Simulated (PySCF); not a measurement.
Gas-phase reaction: c-Si3H6 + 3 F → SiF3 + 2 SiH3

Method: PySCF energies plus ideal-gas RRHO corrections (1 bar). † marks an energy on the PBE0/def2-TZVP geometry and frequencies; other levels use their own. MP2 freezes the core. Open shells (unrestricted): F (multiplicity 2), SiF3 (multiplicity 2), SiH3 (multiplicity 2); the rest are closed-shell singlets. Spin-orbit splitting is ignored; it lowers the true energy and changes the entropy of F. c-Si3H6: computed as isolated molecules; such fragments, hydroxides, amides, oligomers or adducts are transient or little studied in the gas. MP2 isn't extrapolated to the basis-set limit.

M06-2X/def2-TZVP† gives ΔH°(298 K) = -1127 kJ.

Question: What do MP2/def2-TZVPP†, LDA/def2-TZVP†, PBE/def2-SVP give?

Answer: MP2/def2-TZVPP†: -1169 kJ; LDA/def2-TZVP†: -1254 kJ; PBE/def2-SVP: -1075 kJ. For scale, ΔH°(298 K) is -1127 kJ at this level, -1077 kJ at ωB97M-V/def2-TZVP†, and runs from -1254 to -829 kJ over the 20 levels computed.
